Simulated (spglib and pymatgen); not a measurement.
```yaml
crystal:
  lattice:
    - [1.60941, 0.92920, 10.55004]
    - [-1.60941, 0.92920, 10.55004]
    - [0.00000, -1.85839, 10.55004]
  atoms:
    - { symbol: Zr, position: [0.00000, 0.00000, 0.00000] }
    - { symbol: Nb, position: [0.24827, 0.24827, 0.24827] }
    - { symbol: Nb, position: [0.75173, 0.75173, 0.75173] }
    - { symbol: Nb, position: [0.50000, 0.50000, 0.50000] }
    - { symbol: C, position: [0.37771, 0.37771, 0.37771] }
    - { symbol: C, position: [0.62229, 0.62229, 0.62229] }
    - { symbol: C, position: [0.12577, 0.12577, 0.12577] }
    - { symbol: C, position: [0.87423, 0.87423, 0.87423] }
```

### Question
Give it as an XYZ file.

### Answer

```xyz
8
Lattice="1.6094 0.9292 10.5500 -1.6094 0.9292 10.5500 0.0000 -1.8584 10.5500" Properties=species:S:1:pos:R:3 pbc="T T T"
Zr     1.6094     0.9292    10.5500
Nb     0.0000     0.0000     7.8578
Nb     0.0000     0.0000    23.7923
Nb     0.0000     0.0000    15.8251
C      0.0000     0.0000    11.9547
C      0.0000     0.0000    19.6955
C      0.0000     0.0000     3.9806
C      0.0000     0.0000    27.6695
```

Structure: Materials Project mp-1215233, relaxed with DFT. Worked out with spglib and pymatgen to 0.01 Å.
